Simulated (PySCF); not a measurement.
(2R)-2-fluorobutan-1-ol (C4H9FO), SMILES CC[C@@H](F)CO.

The structure is a stationary point at ωB97X-D3(BJ)/def2-SVP. The values are those of a single conformer.

Two levels are set side by side: PBE/def2-TZVP (PySCF) and HF/def2-TZVP (PySCF). Same geometry, gas phase. Differences are taken from unrounded values.

```csv
quantity,HF,PBE,PBE minus HF
orbital gap (eV),15.51,6.31,-9.21
highest occupied level (eV),-12.07,-6.42,5.65
lowest empty level (eV),3.44,-0.12,-3.55
dipole moment (D),1.62,1.44,-0.17
mean polarisability (bohr³),51.1,56.9,5.8
```

PBE's occupied levels lie high since its potential decays too fast outside the molecule; exact exchange lowers them and widens the gap. Loosely held outer electrons make PBE densities more polarisable. Differences between two approximate levels are no errors against the true value.

Rough cost on one machine, each run with all the roots and properties that it gave: HF against PBE about 1/3.
